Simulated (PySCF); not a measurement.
Gas-phase reaction: BH2F + HCl + 2 BCl3 = 3 BHCl2 + ClF

Energies from PySCF, thermal terms from the rigid-rotor harmonic-oscillator model, ideal gas at 1 bar. † marks an energy on the PBE0/def2-TZVP geometry and frequencies; other levels use their own. CCSD(T) freezes the core. 6-31G* has spherical d functions here. All species are closed-shell singlets. BH2F: computed as isolated molecules; such fragments, hydroxides, amides, oligomers or adducts are transient or little studied in the gas. CCSD(T) isn't extrapolated to the basis-set limit; its ΔH°(298 K) is 427.3 kJ in def2-SVP and 406.5 kJ in def2-TZVPP. The harmonic model lacks anharmonicity and excited electronic states, which grow with temperature; levels with a mode under 35 cm⁻¹ are left out.

ΔH° and ΔS° at 298 K: CCSD(T)/def2-SVP† 427 kJ, 33 J/K; HF/6-31G* 399 kJ, 35 J/K; HF/def2-TZVP† 412 kJ, 33 J/K.

Problem. With the heat capacities included, give log10 K (1 bar) at 500, 1200, 1600, 2000, 2500 K from CCSD(T)/def2-SVP†, HF/6-31G*, HF/def2-TZVP†.

Solution. 
```csv
T (K),CCSD(T)/def2-SVP†,HF/6-31G*,HF/def2-TZVP†
500,-43.0,-39.9,-41.4
1200,-17.0,-15.7,-16.4
1600,-12.4,-11.4,-11.9
2000,-9.6,-8.9,-9.2
2500,-7.4,-6.8,-7.1
```
